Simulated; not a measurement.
Job for HfOCl₂, SMILES [O]=[Hf]([Cl])[Cl], multiplicity 1, CAM-B3LYP/def2-SVPD. Geometry: B3LYP-D3(BJ)/def2-SVP. The multiplicity is an assumed one; other spin states were not compared. The def2 effective core potentials stand for the cores of Hf; spin–orbit coupling is left out.

Input for the program:
```yaml
crystal:
  periodic: [false, false, false]
  atoms:
    - {symbol: Hf, position_ang: [-0.17218938, 0.24124631, 0.00000000]}
    - {symbol: O, position_ang: [0.66911810, 1.78326825, -0.00000000]}
    - {symbol: Cl, position_ang: [0.20719679, -0.93046706, -2.03747930]}
    - {symbol: Cl, position_ang: [0.20719679, -0.93046706, 2.03747930]}
basis:
  gaussian:
    orbitals: def2-SVPD
hamiltonian:
  xc: {name: CAM-B3LYP}
```

It prints:

```
WARN dft: RAYON_NUM_THREADS=1 ignored (pool sized by the plan → 1); use --threads N
Functional definition: CAM-B3LYP
integrals: 0.06 GiB planned
1075 factors; their error is unknown
integrals: 0.09 GiB planned
344 factors; integrals over basis functions are off by at most 2.5e-5 eV
mean field: 0.54 GiB planned
mean field evaluation 1: about -28380.7973 eV, gradient 7.8e1 eV
mean field evaluation 2: about -28214.2444 eV, gradient 2.4e2 eV
mean field evaluation 4: about -28393.3920 eV, gradient 7.0e0 eV
mean field evaluation 8: about -28393.5035 eV, gradient 1.3e-1 eV
mean field evaluation 16: about -28393.6717 eV, gradient 2.4e-4 eV
mean field -28393.67167824 eV, -1043.4481882533 hartree, gradient 6.3e-5 eV, S^2 0.000000; 0 other end points of the search recorded, 0 dependent functions left out
reference -28393.67180221 eV, -1043.4481928093 hartree; 27, 27 occupied and 85, 85 virtual orbitals, 1075 factors
Total energy: -28393.67180221 eV, -1043.4481928093 hartree
```

The run converged.
